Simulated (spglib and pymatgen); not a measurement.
# La₃GaCoS₇: a form to analyse

A powder of La3GaCoS7 is hexagonal.

Simulated powder pattern, Cu Kα, λ = 1.54184 Å (kinematic, ideal powder, no thermal factors, no anomalous dispersion; the 18 strongest lines at most, above 1 %, up to 2θ = 90°):

| 2θ (°) | I/Imax (%) |
|---|---|
| 17.94 | 19 |
| 22.97 | 24 |
| 25.12 | 100 |
| 26.79 | 24 |
| 29.89 | 16 |
| 34.03 | 30 |
| 34.82 | 19 |
| 35.32 | 39 |
| 36.33 | 40 |
| 36.81 | 20 |
| 39.88 | 31 |
| 40.57 | 22 |
| 43.83 | 12 |
| 48.12 | 14 |
| 49.86 | 21 |
| 50.26 | 16 |
| 59.91 | 12 |
| 72.11 | 12 |

Assign Miller indices and find the cell.

Centring P, a = b = 10.165 Å, c = 5.978 Å, α = β = 90.00°, γ = 120.00°. Lines: 17.94° (1 0 -1 1), 22.97° (1 1 -2 1), 25.12° (2 0 -2 1), 26.79° (1 2 -3 0)+(2 1 -3 0), 29.89° (0002), 34.03° (3 0 -3 1), 34.82° (1 1 -2 2), 35.32° (2 2 -4 0), 36.33° (2 0 -2 2), 36.81° (1 3 -4 0)+(3 1 -4 0), 39.88° (3 1 -4 1)+(1 3 -4 1), 40.57° (1 2 -3 2)+(2 1 -3 2), 43.83° (4 0 -4 1), 48.12° (3 1 -4 2)+(1 3 -4 2), 49.86° (1 4 -5 1)+(4 1 -5 1), 50.26° (2 0 -2 3), 59.91° (3 1 -4 3)+(1 3 -4 3), 72.11° (6 1 -7 1)+(1 6 -7 1). The structure behind the pattern has space group P6₃ (No. 173); the lines alone need not fix it.

The structure is the DFT-relaxed one (GGA, GGA+U or r2SCAN) of Materials Project entry mp-1191572. By spglib and pymatgen, symprec 0.01 Å.
